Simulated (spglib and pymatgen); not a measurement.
Dy2MgNi2 structure problem

Dy$_{2}$MgNi$_{2}$: tetragonal, a = 7.3291 Å, b = 7.3291 Å, c = 3.6879 Å, α = 90.00°, β = 90.00°, γ = 90.00°.

**Question.** Compute d for (-1 -1 3) and (1 -2 1) and their interplanar angle.

**Answer.** d(-1 -1 3) = 1.196 Å, d(1 -2 1) = 2.450 Å, angle between normals 45.5°; both lie in the zone [543].

**Question.** Give the spacings of the planes (310) and (-1 1 1) and the angle between them.

**Answer.** d(310) = 2.318 Å, d(-1 1 1) = 3.005 Å, angle between normals 105.0°; both lie in the zone [1 -3 4].

**Question.** Give the spacings of the planes (3 -1 -2) and (122) and the angle between them.

**Answer.** d(3 -1 -2) = 1.443 Å, d(122) = 1.607 Å, angle between normals 129.7°; both lie in the zone [2 -8 7].

Structure: Materials Project mp-1206447, relaxed with DFT. (spglib and pymatgen; tolerance 0.01 Å.)
